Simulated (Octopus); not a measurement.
Octopus 16.4 input:

```
CalculationMode = gs
UnitsOutput = eV_Angstrom
PseudopotentialSet = pseudodojo_lda
XCFunctional = lda_x + lda_c_pw
Radius = 7*angstrom
Spacing = 0.16*angstrom
ExcessCharge = -1
MaximumIter = 120
%Coordinates
 "Ta" | -0.0001 | 0.0000 | 0.0000
 "F" | -0.7441 | -1.0830 | -1.3146
 "F" | 0.7444 | 1.0830 | 1.3145
 "F" | 0.7448 | 1.0830 | -1.3143
 "F" | -1.5318 | 1.0526 | -0.0001
 "F" | 1.5320 | -1.0526 | 0.0005
 "F" | -0.7446 | -1.0830 | 1.3142
%
```

End of the output:

```
#  State  Eigenvalue [eV]  Occupation    Error
      1     -111.824029    2.000000   ( 6.8E-05)
      2      -83.446193    2.000000   ( 1.0E-04)
      3      -83.278894    2.000000   ( 6.2E-05)
      4      -83.214573    2.000000   ( 3.8E-05)
      5      -57.754978    2.000000   ( 8.3E-05)
      6      -57.709083    2.000000   ( 5.6E-05)
      7      -46.470636    2.000000   ( 1.3E-04)
      8      -46.290365    2.000000   ( 8.7E-05)

  [output of 11 eigenvalues skipped: maximum error = 2.7E-04]

     20      -27.007626    2.000000   ( 2.4E-04)
     21      -26.992031    2.000000   ( 1.3E-04)
     22      -21.993441    2.000000   ( 1.9E-04)
     23      -21.941597    2.000000   ( 2.1E-04)
     24      -21.852012    2.000000   ( 1.9E-04)
     25       -1.521751    2.000000   ( 4.3E-04)
     26        0.232487    2.000000   ( 5.6E-04)
     27        0.868487    2.000000   ( 7.9E-04)
     28        0.872788    2.000000   ( 3.1E-03)

**********************************************************************

Info: restarting mixing.
Info: Number of matrix-vector products:      45511

Octopus emitted 4 warnings.

** Warning:
**   Unknown XC functional for species 'F'

** Warning:
**   Unable to read wavefunctions. Starting from scratch!

** Warning:
**   Some of the states are not fully converged!

** Warning:
**   SCF *not* converged after 120 iterations.
```

Question: Find the cause and the fix.

Answer: The coordinates are ångström values typed without a unit; Octopus reads them in bohr (UnitsOutput changes only the output), so the molecule is shrunk by a factor 0.529. Multiply them by angstrom.
